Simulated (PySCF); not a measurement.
AlF, charge +1, doublet, geometry from GFN2-xTB (such geometries of metal compounds can be far from the true shape) (a state made from the parent by changing its charge; the spin is typed, not shown lowest); B3LYP/6-31G** (PySCF).

Here is a job for PySCF.
```python
from pyscf import gto, scf, dft

mol = gto.Mole()
mol.atom = '''
    Al   -0.00000000   -0.00000000   -0.66021497
    F     0.00000000    0.00000000    0.95364384
'''
mol.basis = '6-31g**'
mol.charge = 1
mol.spin = 1
mol.verbose = 5
mol.build()

mf = dft.UKS(mol)
mf.xc = 'b3lyp'
mf.grids.prune = None
mf.kernel()
```

What the program printed (banner, timings and long lists left out):

```
PySCF version 2.14.0

[INPUT] verbose = 5
[INPUT] max_memory = 4000
[INPUT] num. atoms = 2
[INPUT] num. electrons = 21
[INPUT] charge = 1
[INPUT] spin (= nelec alpha-beta = 2S) = 1
[INPUT] symmetry False subgroup None
[INPUT] Mole.unit = angstrom
[INPUT] Symbol           X                Y                Z      unit          X                Y                Z       unit  Magmom
[...]
[INPUT] ---------------- BASIS SET ----------------
[INPUT] l, kappa, [nprim/nctr], expnt,             c_1 c_2 ...
[INPUT] Al
[...]
                                2098.75           0.0148599
                                477.705           0.0728494
                                134.36            0.24683
                                42.8709           0.487258
                                14.5189           0.323496
[...]
                                57.4419           -0.037408
                                18.2859           -0.114487
                                6.59914           0.115635
                                2.49049           0.612595
                                0.94454           0.393799
[...]
                                0.39759           0.00144583
                                0.160095          1.09279
[...]
                                57.4419           0.033199
                                18.2859           0.136282
                                6.59914           0.330476
                                2.49049           0.449146
                                0.94454           0.265704
[...]
                                0.39759           0.244533
                                0.160095          0.804934
[...]
[INPUT] F
[...]
                                1051.36609        0.0139160796
                                239.28569         0.0684053245
                                67.3974453        0.23318576
                                21.5199573        0.471267439
                                7.4031013         0.356618546
[...]
                                4.80830834        -0.146451658
                                1.34406986        1.12868858
[...]
                                4.80830834        0.345912103
                                1.34406986        0.722469957
[...]
nuclear repulsion = 38.363785787209
number of shells = 14
number of NR pGTOs = 78
number of NR cGTOs = 32
basis = 6-31g**
ecp = {}

******** <class 'pyscf.dft.uks.UKS'> ********
method = UKS
initial guess = minao
damping factor = 0
level_shift factor = 0
DIIS = <class 'pyscf.scf.diis.CDIIS'>
diis_start_cycle = 1
diis_space = 8
diis_damp = 0
SCF conv_tol = 1e-09
SCF conv_tol_grad = None
SCF max_cycles = 50
direct_scf = True
direct_scf_tol = 1e-13
number electrons alpha = 11  beta = 10
XC library pyscf.dft.libxc version 7.1.2
    S. Lehtola, C. Steigemann, M. J. T. Oliveira, and M. A. L. Marques,  SoftwareX 7, 1–5 (2018)
XC functionals = b3lyp
    P. J. Stephens, F. J. Devlin, C. F. Chabalowski, and M. J. Frisch,  J. Phys. Chem. 98, 11623 (1994)
radial grids:
    Treutler-Ahlrichs [JCP 102, 346 (1995); DOI:10.1063/1.469408] (M4) radial grids

becke partition: Becke, JCP 88, 2547 (1988); DOI:10.1063/1.454033
pruning grids: None
grids dens level: 3
symmetrized grids: False
atomic radii adjust function: <function treutler_atomic_radii_adjust>
small_rho_cutoff = 0
Set gradient conv threshold to 3.16228e-05
atom Al rad-grids = 80, ang-grids = [434, 434, 434, 434, 434, 434, 434, 434, 434, 434, 434, 434, 434, 434, 434, 434, 434, 434, 434, 434, 434, 434, 434, 434, 434, 434, 434, 434, 434, 434, 434, 434, 434, 434, 434, 434, 434, 434, 434, 434, 434, 434, 434, 434, 434, 434, 434, 434, 434, 434, 434, 434, 434, 434, 434, 434, 434, 434, 434, 434, 434, 434, 434, 434, 434, 434, 434, 434, 434, 434, 434, 434, 434, 434, 434, 434, 434, 434, 434, 434]
[...]
 -3.17770428e-01 -2.15046047e-01 -8.81174427e-02 -3.14372236e-02
 -3.14372236e-02  2.44954826e-02  1.49566904e-01  1.49567128e-01
  2.05311770e-01  2.05311770e-01  4.68730505e-01  1.04495825e+00
  1.04495825e+00  1.10871146e+00  1.50414695e+00  1.60749335e+00
  1.60749367e+00  1.75456791e+00  1.75456791e+00  2.24761945e+00]
  beta  mo_energy =
[-5.64271551e+01 -2.49318065e+01 -4.50917998e+00 -3.06443774e+00
 -3.06443774e+00 -3.05879403e+00 -1.40464014e+00 -7.09183700e-01
 -6.62207274e-01 -6.62207274e-01 -4.54878812e-01 -2.81330388e-01
 -2.81330388e-01 -1.89249964e-01 -7.19900952e-02 -2.04317446e-02
 -2.04317446e-02  4.56902111e-02  1.84638828e-01  1.84638874e-01
  2.38531525e-01  2.38531525e-01  4.99361087e-01  1.04826243e+00
  1.04826243e+00  1.11800225e+00  1.50978399e+00  1.60809180e+00
  1.60809204e+00  1.76167517e+00  1.76167517e+00  2.26029464e+00]
multiplicity <S^2> = 0.75099705  2S+1 = 2.0009968
nelec by numeric integration = [11.00000042 10.00000042]
E1 = -546.3970379349113  E2 = 166.05661421678758  Ecoul = 194.96996240383498  Exc = -28.913348187047404
cycle= 8 E= -341.976637930915  delta_E= -4.21e-09  |g|= 1.32e-05  |ddm|= 0.00012
  alpha mo_energy =
[-5.64311691e+01 -2.49352981e+01 -4.51586855e+00 -3.06881478e+00
 -3.06881478e+00 -3.06570380e+00 -1.41366556e+00 -7.30670872e-01
 -6.64824697e-01 -6.64824697e-01 -5.71085621e-01 -3.17768734e-01
 -3.17768734e-01 -2.15044871e-01 -8.81157680e-02 -3.14359903e-02
 -3.14359903e-02  2.44963447e-02  1.49569382e-01  1.49569607e-01
  2.05312978e-01  2.05312978e-01  4.68731083e-01  1.04495416e+00
  1.04495416e+00  1.10870840e+00  1.50414422e+00  1.60748990e+00
  1.60749022e+00  1.75456525e+00  1.75456525e+00  2.24761710e+00]
  beta  mo_energy =
[-5.64271442e+01 -2.49318102e+01 -4.50917349e+00 -3.06443106e+00
 -3.06443106e+00 -3.05878721e+00 -1.40464216e+00 -7.09186261e-01
 -6.62208179e-01 -6.62208179e-01 -4.54877414e-01 -2.81329426e-01
 -2.81329426e-01 -1.89249733e-01 -7.19891863e-02 -2.04311276e-02
 -2.04311276e-02  4.56909824e-02  1.84640083e-01  1.84640129e-01
  2.38532701e-01  2.38532701e-01  4.99361781e-01  1.04826076e+00
  1.04826076e+00  1.11799946e+00  1.50978075e+00  1.60808896e+00
  1.60808919e+00  1.76167260e+00  1.76167260e+00  2.26029340e+00]
multiplicity <S^2> = 0.75099665  2S+1 = 2.0009964
nelec by numeric integration = [11.00000042 10.00000042]
E1 = -546.3970761834478  E2 = 166.05665246521357  Ecoul = 194.9700070377756  Exc = -28.913354572562003
cycle= 9 E= -341.976637931025  delta_E= -1.11e-10  |g|= 1.38e-06  |ddm|= 1.58e-05
  alpha mo_energy =
[-5.64311698e+01 -2.49352989e+01 -4.51586855e+00 -3.06881479e+00
 -3.06881479e+00 -3.06570388e+00 -1.41366601e+00 -7.30671346e-01
 -6.64825111e-01 -6.64825111e-01 -5.71085508e-01 -3.17768582e-01
 -3.17768582e-01 -2.15044639e-01 -8.81156150e-02 -3.14358289e-02
 -3.14358289e-02  2.44964734e-02  1.49569623e-01  1.49569848e-01
  2.05313299e-01  2.05313299e-01  4.68731256e-01  1.04495391e+00
  1.04495391e+00  1.10870796e+00  1.50414410e+00  1.60748989e+00
  1.60749021e+00  1.75456516e+00  1.75456516e+00  2.24761701e+00]
  beta  mo_energy =
[-5.64271449e+01 -2.49318106e+01 -4.50917350e+00 -3.06443109e+00
 -3.06443109e+00 -3.05878729e+00 -1.40464197e+00 -7.09185948e-01
 -6.62208035e-01 -6.62208035e-01 -4.54877414e-01 -2.81329263e-01
 -2.81329263e-01 -1.89249769e-01 -7.19891267e-02 -2.04309619e-02
 -2.04309619e-02  4.56910291e-02  1.84640392e-01  1.84640438e-01
  2.38532777e-01  2.38532777e-01  4.99361882e-01  1.04826078e+00
  1.04826078e+00  1.11799945e+00  1.50978075e+00  1.60808892e+00
  1.60808915e+00  1.76167261e+00  1.76167261e+00  2.26029351e+00]
multiplicity <S^2> = 0.75099665  2S+1 = 2.0009964
nelec by numeric integration = [11.00000042 10.00000042]
E1 = -546.3970829879097  E2 = 166.05665926967305  Ecoul = 194.97001482149113  Exc = -28.91335555181808
Extra cycle  E= -341.976637931028  delta_E= -2.44e-12  |g|= 1.02e-06  |ddm|= 2.58e-06
converged SCF energy = -341.976637931028  <S^2> = 0.75099665  2S+1 = 2.0009964
```
